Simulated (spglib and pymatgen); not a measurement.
# HoInPd in P-62m

Space group P-62m (No. 189); a = b = 7.6740 Å, c = 3.7852 Å, α = β = 90.00°, γ = 120.00°

```json
[
 {"atom": "Ho", "site": "3f", "symmetry": "m2m", "x": "0.0000", "y": "0.5928", "z": "0.0000"},
 {"atom": "In", "site": "3g", "symmetry": "m2m", "x": "0.7391", "y": "0.7391", "z": "0.5000"},
 {"atom": "Pd", "site": "2d", "symmetry": "-6..", "x": "0.3333", "y": "0.6667", "z": "0.5000"},
 {"atom": "Pd", "site": "1a", "symmetry": "-62m", "x": "0.0000", "y": "0.0000", "z": "0.0000"}
]
```

In a 2×2×2 supercell of the conventional cell, repeated periodically, the Pd atom at (0.0000, 0.0000, 0.0000) of the first cell is replaced by Sc; no atom relaxes.

**Question.** What space group results, and how do the sites split?

**Answer.** Hexagonal, point group -6m2 (order 12, from 12), Pearson symbol hP72. Sites in one of the equivalent settings:

Space group P-62m (No. 189); a = b = 15.348 Å, c = 7.570 Å, α = β = 90.00°, γ = 120.00°

```json
[
 {"atom": "Ho", "site": "3f", "symmetry": "m2m", "x": "0.0000", "y": "0.2964", "z": "0.0000"},
 {"atom": "Ho", "site": "3g", "symmetry": "m2m", "x": "0.7036", "y": "0.7036", "z": "0.5000"},
 {"atom": "Ho", "site": "3f", "symmetry": "m2m", "x": "0.2036", "y": "0.2036", "z": "0.0000"},
 {"atom": "Ho", "site": "3g", "symmetry": "m2m", "x": "0.2036", "y": "0.2036", "z": "0.5000"},
 {"atom": "Ho", "site": "6j", "symmetry": "m..", "x": "0.2964", "y": "0.5000", "z": "0.0000"},
 {"atom": "Ho", "site": "6k", "symmetry": "m..", "x": "0.2964", "y": "0.5000", "z": "0.5000"},
 {"atom": "In", "site": "6i", "symmetry": "..m", "x": "0.3695", "y": "0.3695", "z": "0.2500"},
 {"atom": "In", "site": "12l", "symmetry": "1", "x": "0.1305", "y": "0.5000", "z": "0.2500"},
 {"atom": "In", "site": "6i", "symmetry": "..m", "x": "0.8695", "y": "0.8695", "z": "0.2500"},
 {"atom": "Pd", "site": "12l", "symmetry": "1", "x": "0.1667", "y": "0.3333", "z": "0.2500"},
 {"atom": "Pd", "site": "4h", "symmetry": "3..", "x": "0.3333", "y": "0.6667", "z": "0.2500"},
 {"atom": "Sc", "site": "1a", "symmetry": "-62m", "x": "0.0000", "y": "0.0000", "z": "0.0000"},
 {"atom": "Pd", "site": "1b", "symmetry": "-62m", "x": "0.0000", "y": "0.0000", "z": "0.5000"},
 {"atom": "Pd", "site": "3f", "symmetry": "m2m", "x": "0.0000", "y": "0.5000", "z": "0.0000"},
 {"atom": "Pd", "site": "3g", "symmetry": "m2m", "x": "0.5000", "y": "0.5000", "z": "0.5000"}
]
```

The structure is the DFT-relaxed one (GGA, GGA+U or r2SCAN) of Materials Project entry mp-4299. Worked out with spglib and pymatgen to 0.01 Å.
